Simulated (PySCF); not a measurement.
Gas-phase reaction: 4 AlCl₃ + Al₂F₆ = 6 AlCl₂F

Energies from PySCF, thermal terms from the rigid-rotor harmonic-oscillator model, ideal gas at 1 bar. Table values come from the NASA 1993 polynomials. After a fit of one offset per element over all species, the range-separated, M06-2X, PBE0/def2-QZVP and CCSD(T)/def2-TZVPP enthalpies, where run, lie to one side of the table for Al₂F₆ (+36 kJ/mol): a fault of the table's entry, another state or a shared error of the levels is possible; this was not checked at source. † marks an energy on the PBE0/def2-TZVP geometry and frequencies; other levels use their own. 6-31G* has spherical d functions here. All species are closed-shell singlets. B3LYP is the form with VWN-RPA correlation. For this reaction the table lies outside the span of B3LYP, M06-2X, MP2, PBE0, r2SCAN, ωB97M-V, ωB97X-V in their largest bases here; which side is off was not settled. The table's entry may be an old estimate for AlCl₃, Al₂F₆, AlCl₂F (not checked at source).

B3LYP/6-31G* gives ΔH°(298 K) = 216.2 kJ.

### Question
What does BLYP/def2-TZVP† give, and where does the table lie?

### Answer
BLYP/def2-TZVP†: 153.5 kJ. Table: 227.2 kJ.
